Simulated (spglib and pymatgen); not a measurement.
```cif
data_Al4Cu4S16Sn4
_chemical_formula_sum 'Al4 Cu4 Sn4 S16'
_space_group_name_H-M_alt 'Imma'
_space_group_IT_number 74
_space_group_name_Hall '-I 2b 2'
_cell_length_a 7.21362
_cell_length_b 7.33091
_cell_length_c 10.26840
_cell_angle_alpha 90.000
_cell_angle_beta 90.000
_cell_angle_gamma 90.000
loop_
_space_group_symop_operation_xyz
  'x, y, z'
  '-x, -y, -z'
  '-x, -y+1/2, z'
  'x, y+1/2, -z'
  'x, -y, -z'
  '-x, y, z'
  '-x, y+1/2, -z'
  'x, -y+1/2, z'
  'x+1/2, y+1/2, z+1/2'
  '-x+1/2, -y+1/2, -z+1/2'
  '-x+1/2, -y, z+1/2'
  'x+1/2, y, -z+1/2'
  'x+1/2, -y+1/2, -z+1/2'
  '-x+1/2, y+1/2, z+1/2'
  '-x+1/2, y, -z+1/2'
  'x+1/2, -y, z+1/2'
loop_
_atom_site_label
_atom_site_type_symbol
_atom_site_symmetry_multiplicity
_atom_site_Wyckoff_symbol
_atom_site_fract_x
_atom_site_fract_y
_atom_site_fract_z
_atom_site_occupancy
Al1 Al 4 d 0.25000 0.25000 0.75000 1
Cu1 Cu 4 e 0.00000 0.25000 0.37019 1
Sn1 Sn 4 a 0.00000 0.00000 0.00000 1
S1 S 8 i 0.24941 0.25000 0.51173 1
S2 S 8 h 0.00000 0.02159 0.74941 1
```

Problem. Compute the powder pattern for neutron radiation (λ = 1.5401 Å).

Solution. Simulated powder pattern, neutron, λ = 1.5401 Å (kinematic, ideal powder, no thermal factors, coherent scattering alone; the 30 strongest lines at most, above 1 %, up to 2θ = 90°):

```json
[
 {"2θ (°)": "24.47", "d (Å)": "3.633", "I/Imax (%)": "27", "hkl": "(112)"},
 {"2θ (°)": "24.65", "d (Å)": "3.607", "I/Imax (%)": "13", "hkl": "(200)"},
 {"2θ (°)": "28.63", "d (Å)": "3.114", "I/Imax (%)": "46", "hkl": "(121)"},
 {"2θ (°)": "28.75", "d (Å)": "3.101", "I/Imax (%)": "11", "hkl": "(013)"},
 {"2θ (°)": "28.84", "d (Å)": "3.092", "I/Imax (%)": "25", "hkl": "(103)"},
 {"2θ (°)": "28.89", "d (Å)": "3.087", "I/Imax (%)": "26", "hkl": "(211)"},
 {"2θ (°)": "34.86", "d (Å)": "2.571", "I/Imax (%)": "21", "hkl": "(220)"},
 {"2θ (°)": "34.91", "d (Å)": "2.567", "I/Imax (%)": "10", "hkl": "(004)"},
 {"2θ (°)": "42.81", "d (Å)": "2.110", "I/Imax (%)": "9.8", "hkl": "(132)"},
 {"2θ (°)": "42.97", "d (Å)": "2.103", "I/Imax (%)": "9.0", "hkl": "(024)"},
 {"2θ (°)": "43.30", "d (Å)": "2.087", "I/Imax (%)": "9.6", "hkl": "(312)"},
 {"2θ (°)": "45.65", "d (Å)": "1.985", "I/Imax (%)": "20", "hkl": "(231)"},
 {"2θ (°)": "45.83", "d (Å)": "1.978", "I/Imax (%)": "11", "hkl": "(015)"},
 {"2θ (°)": "45.94", "d (Å)": "1.973", "I/Imax (%)": "19", "hkl": "(321)"},
 {"2θ (°)": "46.08", "d (Å)": "1.968", "I/Imax (%)": "11", "hkl": "(303)"},
 {"2θ (°)": "49.69", "d (Å)": "1.833", "I/Imax (%)": "25", "hkl": "(040)"},
 {"2θ (°)": "50.16", "d (Å)": "1.817", "I/Imax (%)": "100", "hkl": "(224)"},
 {"2θ (°)": "50.55", "d (Å)": "1.803", "I/Imax (%)": "26", "hkl": "(400)"},
 {"2θ (°)": "58.47", "d (Å)": "1.577", "I/Imax (%)": "15", "hkl": "(143)"},
 {"2θ (°)": "68.46", "d (Å)": "1.369", "I/Imax (%)": "8.5", "hkl": "(424)"},
 {"2θ (°)": "69.94", "d (Å)": "1.343", "I/Imax (%)": "8.6", "hkl": "(145)"},
 {"2θ (°)": "70.09", "d (Å)": "1.341", "I/Imax (%)": "11", "hkl": "(343)"},
 {"2θ (°)": "70.26", "d (Å)": "1.338", "I/Imax (%)": "12", "hkl": "(127)"},
 {"2θ (°)": "70.60", "d (Å)": "1.333", "I/Imax (%)": "12", "hkl": "(415)"},
 {"2θ (°)": "70.69", "d (Å)": "1.331", "I/Imax (%)": "10", "hkl": "(521)"},
 {"2θ (°)": "73.60", "d (Å)": "1.285", "I/Imax (%)": "28", "hkl": "(440)"},
 {"2θ (°)": "73.73", "d (Å)": "1.284", "I/Imax (%)": "13", "hkl": "(008)"},
 {"2θ (°)": "81.05", "d (Å)": "1.185", "I/Imax (%)": "16", "hkl": "(327)+(435)"},
 {"2θ (°)": "84.13", "d (Å)": "1.149", "I/Imax (%)": "9.3", "hkl": "(444)"},
 {"2θ (°)": "84.22", "d (Å)": "1.148", "I/Imax (%)": "9.4", "hkl": "(228)"}
]
```

Structure: Materials Project mp-1228961, relaxed with DFT. (spglib and pymatgen; tolerance 0.01 Å.)
